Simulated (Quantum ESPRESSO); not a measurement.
```yaml
crystal:
  lattice:
    - [0.00000, 4.28453, 4.28453]
    - [4.28453, 0.00000, 4.28453]
    - [4.28453, 4.28453, 0.00000]
  atoms:
    - { symbol: Rb, position: [0.75000, 0.75000, 0.75000] }
    - { symbol: Rb, position: [0.25000, 0.25000, 0.25000] }
    - { symbol: Na, position: [0.50000, 0.50000, 0.50000] }
    - { symbol: Ga, position: [0.00000, 0.00000, 0.00000] }
    - { symbol: F, position: [0.77377, 0.22623, 0.22623] }
    - { symbol: F, position: [0.22623, 0.77377, 0.77377] }
    - { symbol: F, position: [0.22623, 0.77377, 0.22623] }
    - { symbol: F, position: [0.77377, 0.22623, 0.77377] }
    - { symbol: F, position: [0.22623, 0.22623, 0.77377] }
    - { symbol: F, position: [0.77377, 0.77377, 0.22623] }
```
The geometry is a computed Materials Project entry, not a measured one. It is Rb2NaGaF6 in Fm-3m; whether this form has been observed was not checked. Stability against distortions was not tested.

A lattice sum over point charges, one formal value an element (Rb +1, Na +1, Ga +3, F -1), with no Sternheimer factor, costs far less than a self-consistent run. Taken along the main axis of each site's self-consistent tensor, it gives:

```csv
site,"V along that axis, point charges (a.u.)"
"F (atoms 5, 6, 7, 8, 9, 10)",0.104
```

How do the values of the PAW reconstruction of the field gradient on a scalar-relativistic PBE ground state (a modified build of Quantum ESPRESSO, JTH datasets) compare?


```json
[
 {"site": "F", "Vzz, PAW (a.u.)": "0.981", "PAW over point charges": "9.4"}
]
```
  Cores are frozen. Against all-electron runs on small test molecules, this scheme's |Vzz| missed by −6 to +4 % (−29 % in KF) on F.
